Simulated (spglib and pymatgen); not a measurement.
Space group Pnma (No. 62); a = 13.104 Å, b = 6.948 Å, c = 12.615 Å, α = 90.00°, β = 90.00°, γ = 90.00°

```csv
atom,site,symmetry,x,y,z
Rb,4c,.m.,0.0402,0.2500,0.1962
Dy,4c,.m.,0.2482,0.2500,0.8429
Dy,4c,.m.,0.2380,0.2500,0.5398
Cl,8d,1,0.1297,0.0098,0.9605
Cl,8d,1,0.1216,0.0105,0.4217
Cl,4c,.m.,0.1063,0.7500,0.1888
Cl,8d,1,0.1741,0.0078,0.6929
```

Problem. Expand the sites to the full conventional cell.

Solution. 40 atoms, in fractional coordinates:

```tsv
atom	x	y	z
Rb	0.0402	0.2500	0.1962
Rb	0.4598	0.7500	0.6962
Rb	0.5402	0.2500	0.3038
Rb	0.9598	0.7500	0.8038
Dy	0.2482	0.2500	0.8429
Dy	0.2518	0.7500	0.3429
Dy	0.7482	0.2500	0.6571
Dy	0.7518	0.7500	0.1571
Dy	0.2380	0.2500	0.5398
Dy	0.2620	0.7500	0.0398
Dy	0.7380	0.2500	0.9602
Dy	0.7620	0.7500	0.4602
Cl	0.1297	0.0098	0.9605
Cl	0.1297	0.4902	0.9605
Cl	0.3703	0.5098	0.4605
Cl	0.3703	0.9902	0.4605
Cl	0.6297	0.0098	0.5395
Cl	0.6297	0.4902	0.5395
Cl	0.8703	0.5098	0.0395
Cl	0.8703	0.9902	0.0395
Cl	0.1216	0.0105	0.4217
Cl	0.1216	0.4895	0.4217
Cl	0.3784	0.5105	0.9217
Cl	0.3784	0.9895	0.9217
Cl	0.6216	0.0105	0.0783
Cl	0.6216	0.4895	0.0783
Cl	0.8784	0.5105	0.5783
Cl	0.8784	0.9895	0.5783
Cl	0.1063	0.7500	0.1888
Cl	0.3937	0.2500	0.6888
Cl	0.6063	0.7500	0.3112
Cl	0.8937	0.2500	0.8112
Cl	0.1741	0.0078	0.6929
Cl	0.1741	0.4922	0.6929
Cl	0.3259	0.5078	0.1929
Cl	0.3259	0.9922	0.1929
Cl	0.6741	0.0078	0.8071
Cl	0.6741	0.4922	0.8071
Cl	0.8259	0.5078	0.3071
Cl	0.8259	0.9922	0.3071
```

The structure is the DFT-relaxed one (GGA, GGA+U or r2SCAN) of Materials Project entry mp-28094. By spglib and pymatgen, symprec 0.01 Å.
